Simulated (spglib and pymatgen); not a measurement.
# PbO structure problem

Space group Pca2₁ (No. 29); a = 5.791 Å, b = 5.955 Å, c = 5.452 Å, α = 90.00°, β = 90.00°, γ = 90.00°

```
atom  site  symmetry       x       y       z
----  ----  --------  ------  ------  ------
Pb      4a         1  0.0259  0.2786  0.2525
O       4a         1  0.3843  0.3845  0.3670
```

**Question.** List the strongest reflections for neutron radiation (λ = 1.5401 Å).

**Answer.** Simulated powder pattern, neutron, λ = 1.5401 Å (kinematic, ideal powder, no thermal factors, coherent scattering alone; the 30 strongest lines at most, above 1 %, up to 2θ = 90°):

```json
[
 {"2θ (°)": "14.86", "d (Å)": "5.955", "I/Imax (%)": "55", "hkl": "(010)"},
 {"2θ (°)": "21.38", "d (Å)": "4.152", "I/Imax (%)": "25", "hkl": "(110)"},
 {"2θ (°)": "26.96", "d (Å)": "3.303", "I/Imax (%)": "100", "hkl": "(111)"},
 {"2θ (°)": "29.98", "d (Å)": "2.978", "I/Imax (%)": "26", "hkl": "(020)"},
 {"2θ (°)": "30.85", "d (Å)": "2.895", "I/Imax (%)": "34", "hkl": "(200)"},
 {"2θ (°)": "32.82", "d (Å)": "2.726", "I/Imax (%)": "45", "hkl": "(002)"},
 {"2θ (°)": "38.26", "d (Å)": "2.350", "I/Imax (%)": "15", "hkl": "(211)"},
 {"2θ (°)": "43.55", "d (Å)": "2.076", "I/Imax (%)": "27", "hkl": "(220)"},
 {"2θ (°)": "45.04", "d (Å)": "2.011", "I/Imax (%)": "29", "hkl": "(022)"},
 {"2θ (°)": "45.66", "d (Å)": "1.985", "I/Imax (%)": "30", "hkl": "(202)"},
 {"2θ (°)": "49.59", "d (Å)": "1.836", "I/Imax (%)": "18", "hkl": "(310)"},
 {"2θ (°)": "51.41", "d (Å)": "1.775", "I/Imax (%)": "71", "hkl": "(131)"},
 {"2θ (°)": "52.53", "d (Å)": "1.740", "I/Imax (%)": "57", "hkl": "(311)"},
 {"2θ (°)": "55.11", "d (Å)": "1.665", "I/Imax (%)": "65", "hkl": "(113)"},
 {"2θ (°)": "55.59", "d (Å)": "1.651", "I/Imax (%)": "37", "hkl": "(222)"},
 {"2θ (°)": "59.47", "d (Å)": "1.553", "I/Imax (%)": "16", "hkl": "(321)"},
 {"2θ (°)": "60.04", "d (Å)": "1.539", "I/Imax (%)": "14", "hkl": "(203)"},
 {"2θ (°)": "60.75", "d (Å)": "1.523", "I/Imax (%)": "15", "hkl": "(312)"},
 {"2θ (°)": "61.85", "d (Å)": "1.498", "I/Imax (%)": "20", "hkl": "(123)"},
 {"2θ (°)": "67.07", "d (Å)": "1.394", "I/Imax (%)": "19", "hkl": "(141)"},
 {"2θ (°)": "72.27", "d (Å)": "1.306", "I/Imax (%)": "16", "hkl": "(133)"},
 {"2θ (°)": "73.19", "d (Å)": "1.292", "I/Imax (%)": "18", "hkl": "(313)"},
 {"2θ (°)": "73.53", "d (Å)": "1.287", "I/Imax (%)": "20", "hkl": "(241)"},
 {"2θ (°)": "76.83", "d (Å)": "1.239", "I/Imax (%)": "15", "hkl": "(024)"},
 {"2θ (°)": "80.57", "d (Å)": "1.191", "I/Imax (%)": "14", "hkl": "(242)+(050)"},
 {"2θ (°)": "81.91", "d (Å)": "1.175", "I/Imax (%)": "16", "hkl": "(422)"},
 {"2θ (°)": "84.91", "d (Å)": "1.141", "I/Imax (%)": "17", "hkl": "(151)"},
 {"2θ (°)": "85.05", "d (Å)": "1.139", "I/Imax (%)": "21", "hkl": "(224)"},
 {"2θ (°)": "87.56", "d (Å)": "1.113", "I/Imax (%)": "25", "hkl": "(511)"},
 {"2θ (°)": "88.76", "d (Å)": "1.101", "I/Imax (%)": "23", "hkl": "(333)"}
]
```

Structure: Materials Project mp-550714, relaxed with DFT. Worked out with spglib and pymatgen to 0.01 Å.
